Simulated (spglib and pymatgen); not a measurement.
**Zr₃N₂O₃ structure problem**

An unreduced description of a crystal follows.

```
Zr3N2O3
1.0
    2.96307     7.74189     8.73943
    0.01640     5.30992    -2.00612
   -3.10534     4.72395     0.51108
N O Zr
4 6 6
Cartesian
 -2.84843   9.68923  -1.31569
  1.44803   7.12526   3.41576
  1.08970   7.04064   6.21421
 -0.74334  10.68603   1.52701
  0.46114  13.00677   6.82352
 -0.27506   2.35476   0.16834
 -0.63045   9.43671   4.63872
  1.01624  10.28919   6.87932
 -0.37889   5.62512   0.80088
 -1.75807   7.83982   2.86856
  1.11071   5.16310   2.54067
  1.88463   8.51396   7.54302
 -0.35850   7.37272   4.49551
 -1.16894   3.99664  -0.55801
 -2.11014   5.98013   1.99902
 -0.30536  11.30312   5.47636
```

Problem. What is the symmetry of this crystal? Give space group, standard cell and sites.

Solution. Monoclinic, point group m, Pearson symbol mS32; the primitive cell holds 16 atoms. Sites, in one of the equivalent choices of origin:

Space group Cm (No. 8); a = 10.604 Å, b = 4.053 Å, c = 10.660 Å, α = 90.00°, β = 90.39°, γ = 90.00°

```tsv
atom	site	symmetry	x	y	z
Zr	2a	m	0.1443	0.0000	0.5659
Zr	2a	m	0.1465	0.0000	0.9367
Zr	2a	m	0.1916	0.0000	0.2482
Zr	2a	m	0.3091	0.5000	0.7561
Zr	2a	m	0.3589	0.5000	0.0599
Zr	2a	m	0.3617	0.5000	0.4370
N	2a	m	0.2975	0.0000	0.4265
N	2a	m	0.3018	0.0000	0.0818
N	2a	m	0.2375	0.0000	0.7443
N	2a	m	0.2038	0.5000	0.9253
O	2a	m	0.0460	0.0000	0.1161
O	2a	m	0.0420	0.0000	0.3815
O	2a	m	0.4535	0.5000	0.6119
O	2a	m	0.4564	0.5000	0.8847
O	2a	m	0.1948	0.5000	0.5717
O	2a	m	0.2549	0.5000	0.2524
```

Structure: Materials Project mp-1101160, relaxed with DFT. By spglib and pymatgen, symprec 0.01 Å.
